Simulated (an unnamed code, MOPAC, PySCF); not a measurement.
Noncovalent pair: CH5NSe (SMILES C[Se]N) (first 8 atoms) with CH4 (SMILES C); geometry from B3LYP-D3(BJ)/def2-TZVP, rigid monomers moved along the line of their centres of mass till N3···H13 is 2.53 Å.
(charge 0, multiplicity 1):
```
atom    x (Å)    y (Å)    z (Å)
----  -------  -------  -------
C     -1.5147  -0.5755  -0.8686
Se    -1.0160  -0.3729   1.0252
N      0.7173  -1.0390   1.0469
H     -1.4872  -1.6245  -1.1563
H     -2.5343  -0.2007  -0.9625
H     -0.8530   0.0149  -1.4988
H      0.7408  -2.0110   0.7644
H      1.3270  -0.4958   0.4482
C     -0.0066  -0.0713   4.3205
H     -0.2649   0.9623   4.0923
H      0.5468  -0.1084   5.2586
H     -0.9199  -0.6579   4.4146
H      0.6019  -0.4779   3.5142
```

Counterpoise-corrected where a basis set is named; no monomer relaxation. Rows marked so take none.

Correlated levels freeze the cores. Filled d and f shells under p-block atoms count as core. Rows in 3-21G, 6-31G*, STO-3G carry no dispersion term and start afresh at each structure (6-31G* with six Cartesian d functions); the Pople sets are all-electron and without relativity. MP2/6-31G* freezes PySCF's default core, which leaves 3d correlated. The state that AM1 reach isn't checked.

Programs: unnamed code (Gaussian basis) for Hartree–Fock, density functionals and correlated methods; MOPAC for AM1 (differences of heats of formation); PySCF for 3-21G rows, 6-31G* rows, STO-3G rows, the dispersion terms.

Other levels give for the interaction energy: PBE/def2-TZVPPD 0.41; B3LYP/def2-TZVPPD 1.34; B3LYP-D3(BJ)/def2-TZVPPD -0.73; wB97M-V/def2-TZVPPD -0.64; CCSD(T)/aug-cc-pVDZ -0.14 kcal/mol.

Common cheap choices:

```tsv
level	interaction energy (kcal/mol)
AM1	0.64
HF/STO-3G (no counterpoise)	0.73
HF/6-31G* (no counterpoise)	1.49
BP86/6-31G* (no counterpoise)	0.84
B3LYP/3-21G (no counterpoise)	-1.73
B3LYP/6-31G*	1.21
B3LYP/6-31G* (no counterpoise)	0.52
MP2/6-31G*	0.75
```

The unnamed code is a first-principles code.
